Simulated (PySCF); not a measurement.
Gas-phase reaction: 2 IF₅ + Br₂ = 2 IBr + 5 F₂

Energies from PySCF, thermal terms from the rigid-rotor harmonic-oscillator model, ideal gas at 1 bar. † marks an energy on the PBE0/def2-TZVP geometry and frequencies; other levels use their own. CCSD(T) freezes the core. All species are closed-shell singlets. B3LYP is the form with VWN-RPA correlation. I: scalar-relativistic def2 core potential, no spin-orbit coupling. Br: all electrons, no relativistic terms. CCSD(T) isn't extrapolated to the basis-set limit; its ΔH°(298 K) is 1249.0 kJ in def2-SVP and 1604.9 kJ in def2-TZVPP. The harmonic model lacks anharmonicity and excited electronic states, which grow with temperature; levels with a mode under 35 cm⁻¹ are left out.

```csv
level,"ΔE electronic, kJ","ΔH°(298 K), kJ","ΔS°(298 K), J/K","ΔG°(1000 K), kJ"
B3LYP/def2-TZVP†,1682,1668,606,1079
CCSD(T)/def2-SVP†,1263,1249,606,660
HF/def2-TZVP†,1559,1545,606,957
PBE/def2-SVP,1509,1495,588,925
PBE/def2-TZVP†,1739,1726,606,1137
PBE0/def2-TZVP,1726,1712,606,1124
```
ΔH° is lowest at CCSD(T)/def2-SVP† and highest at PBE/def2-TZVP†. No reference value is set beside these.
